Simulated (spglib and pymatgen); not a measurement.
Space group P-62m (No. 189); a = b = 6.5944 Å, c = 3.8252 Å, α = β = 90.00°, γ = 120.00°

| atom | site | symmetry | x | y | z |
|---|---|---|---|---|---|
| Ti | 3f | m2m | 0.0000 | 0.5941 | 0.0000 |
| As | 2d | -6.. | 0.3333 | 0.6667 | 0.5000 |
| As | 1a | -62m | 0.0000 | 0.0000 | 0.0000 |
| Pd | 3g | m2m | 0.7378 | 0.7378 | 0.5000 |

Which lines does a powder of this crystal give with Fe Kα radiation (λ = 1.93735 Å)?

Simulated powder pattern, Fe Kα, λ = 1.93735 Å (kinematic, ideal powder, no thermal factors, no anomalous dispersion; the 30 strongest lines at most, above 1 %, up to 2θ = 90°):

```tsv
2θ (°)	d (Å)	I/Imax (%)	hkl
19.53	5.711	14	(1 0 -1 0)
29.34	3.825	34	(0001)
34.17	3.297	21	(1 1 -2 0)
35.49	3.178	1.6	(1 0 -1 1)
45.64	2.497	100	(1 1 -2 1)
50.09	2.288	82	(2 0 -2 1)
53.33	2.159	46	(2 1 -3 0)
60.86	1.913	32	(0002)
61.18	1.904	40	(3 0 -3 0)
62.03	1.880	54	(2 1 -3 1)
64.57	1.814	1.3	(1 0 -1 2)
69.28	1.704	7.9	(3 0 -3 1)
71.68	1.654	5.5	(1 1 -2 2)
71.97	1.649	1.9	(2 2 -4 0)
75.41	1.584	4.4	(3 1 -4 0)
79.56	1.514	2.7	(2 2 -4 1)
82.89	1.463	1.8	(3 1 -4 1)
85.17	1.431	24	(2 1 -3 2)
85.45	1.428	6.9	(4 0 -4 0)
```

Structure: Materials Project mp-1206921, relaxed with DFT. Worked out with spglib and pymatgen to 0.01 Å.
